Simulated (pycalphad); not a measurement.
CALPHAD calculation (pycalphad, COST 507 light-alloy database (1999)), 1 atm. These are 1990s assessments: newer ones move some temperatures and phases. Kinetics are ignored, which matters at the lower temperatures.

Molar enthalpy of Ti-74.66Ta (wt.%) in equilibrium (SER reference):

```
T (K)  H (kJ/mol)        phases
-----  ----------  ------------
3500       141.70        liquid
3350       135.06        liquid
3200       128.41        liquid
3050       121.76        liquid
2900       115.14        liquid
2750       108.53        liquid
2600       101.97        liquid
2525        98.70        liquid
2450        95.45        liquid
2300        71.25  bcc + liquid
2225        64.96           bcc
2150        62.16           bcc
2000        56.75           bcc
1850        51.57           bcc
1700        46.61           bcc
1550        41.85           bcc
1400        37.26           bcc
1250        32.80           bcc
1100        28.45           bcc
950         24.19           bcc
800         16.64     bcc + hcp
650         10.71     bcc + hcp
500          5.74     hcp + bcc
```

Cooling from 2450 K to 2225 K, across the freezing range, releases 30.5 kJ/mol, or 287 J/g. The slope is 43 J/(mol K) in the liquid and 37 J/(mol K) just below the solidus, where it includes any heat of precipitation. Liquidus 2446 K, solidus 2276 K. Changes were sought between steps of 75 K, so a narrower field can be missed.
